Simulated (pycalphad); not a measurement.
Source of the numbers: pycalphad with the COST 507 light-alloy database (1999); pressure 1 atm. These are 1990s assessments: newer ones move some temperatures and phases. Diffusion is slow at the low end, where real alloys seldom reach equilibrium.

Question: How does the equilibrium phase assembly of Mg-1.39Cu-1.81Zn (at.%) change on cooling from 1050 K to 350 K?

Answer: 
| T (K) | phases above | phases below |
|---|---|---|
| 897.1 | liquid | hcp + liquid |
| 719.6 | hcp + liquid | hcp + LAVES_C15 + liquid |
| 715.0 | hcp + LAVES_C15 + liquid | hcp + LAVES_C15 |
Changes were sought between steps of 20 K, so a narrower field can be missed.

Database names, with the compositions (at.%) that they take in these runs: LAVES_C15: Zn 32-37 Mg 33 Cu 29-34.
